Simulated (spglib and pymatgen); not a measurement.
Space group P6₃ (No. 173); a = b = 9.8190 Å, c = 6.2132 Å, α = β = 90.00°, γ = 120.00°

| atom | site | symmetry | x | y | z |
|---|---|---|---|---|---|
| Tb | 6c | 1 | 0.3592 | 0.1491 | 0.2727 |
| Cu | 2a | 3.. | 0.0000 | 0.0000 | 0.1738 |
| Sn | 2b | 3.. | 0.3333 | 0.6667 | 0.3385 |
| S | 6c | 1 | 0.5634 | 0.0825 | 0.0195 |
| S | 6c | 1 | 0.1479 | 0.2612 | 0.1999 |
| S | 2b | 3.. | 0.6667 | 0.3333 | 0.4528 |

In the conventional cell, repeated periodically, the S atom at (0.6667, 0.3333, 0.4528) of the first cell is replaced by Sc; no atom relaxes.

Q: What space group results, and how do the sites split?

A: Trigonal, point group 3 (order 3, from 6), Pearson symbol hP24. (No energy is implied.) Sites in one of the equivalent settings:

Space group P3 (No. 143); a = 9.8190 Å, b = 9.8190 Å, c = 6.2132 Å, α = 90.00°, β = 90.00°, γ = 120.00°

```csv
atom,site,symmetry,x,y,z
Tb,3d,1,0.2101,0.3592,0.7727
Tb,3d,1,0.3592,0.1491,0.2727
Cu,1a,3..,0.0000,0.0000,0.1738
Cu,1a,3..,0.0000,0.0000,0.6738
Sn,1b,3..,0.3333,0.6667,0.3385
Sn,1c,3..,0.6667,0.3333,0.8385
S,3d,1,0.0825,0.5192,0.5195
S,3d,1,0.5634,0.0825,0.0195
S,3d,1,0.2612,0.1134,0.6998
S,3d,1,0.1479,0.2612,0.1999
S,1b,3..,0.3333,0.6667,0.9528
Sc,1c,3..,0.6667,0.3333,0.4528
```

The structure is the DFT-relaxed one (GGA, GGA+U or r2SCAN) of Materials Project entry mp-554781. (spglib and pymatgen; tolerance 0.01 Å.)
